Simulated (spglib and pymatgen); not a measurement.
# KAlNiF₆: a form to analyse

Space group Imma (No. 74); a = 7.0910 Å, b = 7.1401 Å, c = 10.0794 Å, α = β = γ = 90.00°

```csv
atom,site,symmetry,x,y,z
K,4e,mm2,0.0000,0.7500,0.1321
Al,4c,.2/m.,0.2500,0.2500,0.2500
Ni,4b,2/m..,0.0000,0.0000,0.5000
F,4e,mm2,0.0000,0.2500,0.1989
F,4e,mm2,0.0000,0.2500,0.5884
F,16j,1,0.2900,0.0682,0.1283
```

With the formal charges K +1, Al +3, Ni +2, F -1, give the electrostatic site potentials and the Ewald energy per formula unit.

Ewald energy -113.78 eV per KAlNiF6 (-10979 kJ/mol). Potentials: K (4e) -9.29 V, Al (4c) -31.74 V, Ni (4b) -22.14 V, F (4e at 0.000, 0.250, 0.199) 15.34 V, F (4e at 0.000, 0.250, 0.588) 10.69 V, F (16j) 13.19 V (zero of potential: the cell average). This is the point-charge term alone, without repulsion, polarisation or covalency.

Coordinates from mp-1223554 of the Materials Project (computed, not measured). By spglib and pymatgen, symprec 0.01 Å.
